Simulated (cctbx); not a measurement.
# A disordered crystal of nominal ScSbSe3

Cell a = 9.7220 Å, b = 3.9950 Å, c = 14.1360 Å, α = 90.00°, β = 90.00°, γ = 90.00°; space group Pnma (no. 62); nominal formula ScSbSe3.

The data are simulated with cctbx, not measured: Mo Kα, λ = 0.71073 Å, to d = 0.77 Å, 50 % of the full sphere, strongest reflection 70000 counts, noise from counting, a 3 % proportional error and a noise floor of 4 counts (s.d.); no absorption.

With every site full:

```text
Rint 0.024, 702 unique reflections to 0.77 A
cycle     R1     wR2    GooF  max shift (A)
   1  0.1231  0.3220  11.405   0.00116
   2  0.0226  0.0684   2.421   0.00001
final R1 0.0226 wR2 0.0684 GooF 2.421  parameters 30  data/parameter 23.4
atom        x        y        z      Ueq    occ   su(xyz)  su(Uiso or U11)
Sb1    0.52865  0.25000  0.86346   0.0175  1.000  0.00006  0.0003
Se2    0.66304  0.25000  0.02428   0.0131  1.000  0.00007  0.0004
Se3    0.81037  0.25000  0.29468   0.0049  1.000  0.00007  0.0003
Se4    0.99911  0.25000  0.88213   0.0075  1.000  0.00007  0.0003
Sc1    0.64932  0.25000  0.44987   0.0096  1.000  0.00013  0.0006
difference map: max 2.82 min -1.18 rms 0.25
Q1    0.2148  0.7500  0.7072    4    2.90  0.25 A from Se3
Q2    0.9955  0.2500  0.9033    4    0.91  0.30 A from Se4
Q3    0.1832  0.2500  0.4934    4    0.79  0.32 A from Se2
Q4    0.1344  0.2500  0.0717    4    0.75  0.34 A from Sc1
Q5    0.0171  0.2500  0.3441    4    0.64  2.06 A from Sb1
Q6    0.1065  0.7500  0.8722    4    0.57  2.26 A from Se4
```

With the occupancies of the suspect sites free, each still typed as its main element:

```text
Rint 0.024, 702 unique reflections to 0.77 A
cycle     R1     wR2    GooF  max shift (A)
   1  0.1158  0.3126  11.087   0.00066
   7  0.0113  0.0264   0.938   0.00001
final R1 0.0113 wR2 0.0264 GooF 0.937  parameters 32  data/parameter 21.9
atom        x        y        z      Ueq    occ   su(xyz)  su(Uiso or U11)
Sb1    0.52860  0.25000  0.86339   0.0156  0.950  0.00002  0.0001
Se2    0.66305  0.25000  0.02420   0.0138  1.000  0.00003  0.0001
Se3    0.81031  0.25000  0.29466   0.0086  1.069  0.00003  0.0001
Se4    0.99909  0.25000  0.88219   0.0082  1.000  0.00003  0.0001
Sc1    0.64931  0.25000  0.44978   0.0103  1.000  0.00005  0.0002
su of occupancy Sb1: 0.001
su of occupancy Se3: 0.002
difference map: max 0.64 min -0.44 rms 0.12
Q1    0.1297  0.7500  0.9635    4    0.65  2.02 A from Se2
Q2    0.2318  0.2500  0.5020    4    0.55  0.76 A from Se2
Q3    0.1122  0.7500  0.8745    4    0.50  2.28 A from Se4
Q4    0.1992  0.2500  0.4242    4    0.47  0.81 A from Se2
Q5    0.0088  0.7500  0.6706    4    0.45  1.83 A from Se3
Q6    0.1398  0.2500  0.1630    4    0.44  1.60 A from Sc1
```

**Question.** What is the disorder?

X-rays count electrons. Sb1 refines to 0.950(0.001), or 48.4 electrons; the site truly holds 0.85 Sb and 0.15 Se, 48.5 electrons, which is 0.950 of Sb; Se3 refines to 1.069(0.002), or 36.3 electrons; the site truly holds 0.85 Se and 0.15 Sb, 36.5 electrons, which is 1.075 of Se. A value under 1 can't tell vacancies from a lighter guest, and one over 1 needs a heavier guest; chemistry or a second radiation must settle which. Occupancy correlates with U and the scale, and the two elements' form factors differ in shape, so the match is approximate.

Freeing them takes R1 from 0.0226 to 0.0113 and GooF from 2.42 to 0.94.

This is a model crystal, built by substitution and not relaxed, with assumed displacement parameters.

What the underlying runs cost (cctbx, ScSbSe3), all on 1 thread of Arm Neoverse V2, shared host:

| run | wall time |
| --- | --- |
| refinement (altered settings) | 0.49 s |
| refinement | 1.1 s |

[Middle refinement cycles are left out of these outputs.]

[Logs are printed without paths, hosts, clocks, repeated set-up lines and the standing remarks that a program may print on its own settings, such as how far it seeks lower states.]
